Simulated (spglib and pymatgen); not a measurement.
Space group Cmc2₁ (No. 36); a = 9.957 Å, b = 5.800 Å, c = 4.894 Å, α = 90.00°, β = 90.00°, γ = 90.00°

```tsv
atom	site	symmetry	x	y	z
Mg	8b	1	0.1620	0.1705	0.0321
Cr	4a	m..	0.0000	0.6721	0.0221
N	8b	1	0.3505	0.3159	0.0960
N	4a	m..	0.0000	0.3716	0.1497
```

**Question.** How many optical modes are there at Γ, of which symmetry, and which show in IR and Raman spectra?

**Answer.** Point group mm2, 12 atoms in the primitive cell, 36 modes. Γ = 10A1 + 8A2 + 8B1 + 10B2. Acoustic: A1 + B1 + B2. IR active: 9A1 + 7B1 + 9B2. Raman active: 9A1 + 8A2 + 7B1 + 9B2. Silent: none. (Labels as in phonopy's character tables, standard setting.)

**Question.** Can this crystal be polar, piezoelectric or chiral, and how many independent tensor components has it?

**Answer.** 
```
Property                                                                               Result
------------------------  -------------------------------------------------------------------
Point group                                                                               mm2
Centre of inversion                                                                        no
Chiral (Sohncke) group                                                                     no
Spontaneous polarisation                                                allowed, components z
Dielectric tensor                                       3 independent; non-zero ε11, ε22, ε33
Piezoelectric tensor                          5 independent; non-zero d15, d24, d31, d32, d33
Elastic tensor            9 independent; non-zero C11, C12, C13, C22, C23, C33, C44, C55, C66
```

(Cartesian frame: a along x, b in the xy plane; Voigt indices.)

Structure: Materials Project mp-1029520, relaxed with DFT. By spglib and pymatgen, symprec 0.01 Å.
